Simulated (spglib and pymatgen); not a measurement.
```cif
data_Ba4Cu6O14Pb2Y2
_chemical_formula_sum 'Ba4 Y2 Cu6 Pb2 O14'
_space_group_name_H-M_alt 'Cm'
_space_group_IT_number 8
_space_group_name_Hall 'C -2y'
_cell_length_a 28.80839
_cell_length_b 3.88393
_cell_length_c 3.90517
_cell_angle_alpha 90.000
_cell_angle_beta 97.050
_cell_angle_gamma 90.000
loop_
_atom_site_label
_atom_site_type_symbol
_atom_site_symmetry_multiplicity
_atom_site_Wyckoff_symbol
_atom_site_fract_x
_atom_site_fract_y
_atom_site_fract_z
_atom_site_occupancy
Ba1 Ba 2 a 0.07042 0.50000 0.56988 1
Ba2 Ba 2 a 0.31082 0.00000 0.31882 1
Y1 Y 2 a 0.44112 0.00000 0.44077 1
Cu1 Cu 2 a 0.15247 0.00000 0.18176 1
Cu2 Cu 2 a 0.49878 0.50000 0.99801 1
Cu3 Cu 2 a 0.38358 0.50000 0.88451 1
Pb1 Pb 2 a 0.21347 0.50000 0.71513 1
O1 O 2 a 0.49219 0.50000 0.49202 1
O2 O 2 a 0.49203 0.00000 0.99055 1
O3 O 2 a 0.39051 0.50000 0.39050 1
O4 O 2 a 0.39074 0.00000 0.89149 1
O5 O 2 a 0.29057 0.50000 0.80338 1
O6 O 2 a 0.08942 0.00000 0.07342 1
O7 O 2 a 0.21614 0.00000 0.33204 1
```

### Question
List the strongest reflections for Cu Kα radiation (λ = 1.54184 Å).

### Answer
Simulated powder pattern, Cu Kα, λ = 1.54184 Å (kinematic, ideal powder, no thermal factors, no anomalous dispersion; the 30 strongest lines at most, above 1 %, up to 2θ = 90°):

```
2θ (°)  I/Imax (%)                hkl
------  ----------  -----------------
6.18           8.4              (200)
12.38          6.9              (400)
23.11          8.1              (110)
24.75          7.5     (310)+(-4 0 1)
24.91           12              (800)
27.49          8.0              (401)
27.77           17              (510)
27.83          9.3           (-6 0 1)
31.29          6.7           (10 0 0)
31.49           38              (601)
31.79           75              (710)
31.91           39           (-8 0 1)
32.52          100           (-1 1 1)
37.76          9.8           (12 0 0)
41.20           13              (711)
41.58           12           (-9 1 1)
44.36          8.4           (14 0 0)
46.51           24           (-2 0 2)
46.78           25              (020)
53.56          6.4           (15 1 0)
55.80          9.0           (13 1 1)
56.33          8.9          (-15 1 1)
57.18           14              (512)
57.48           14              (621)
57.70           15           (-9 1 2)
57.75           14           (-8 2 1)
61.61          6.6  (12 2 0)+(15 1 1)
68.10           15           (-2 2 2)
77.31           14     (-3 1 3)+(730)
77.71          8.0           (-1 3 1)
```

Structure: Materials Project mp-1228257, relaxed with DFT. Worked out with spglib and pymatgen to 0.01 Å.
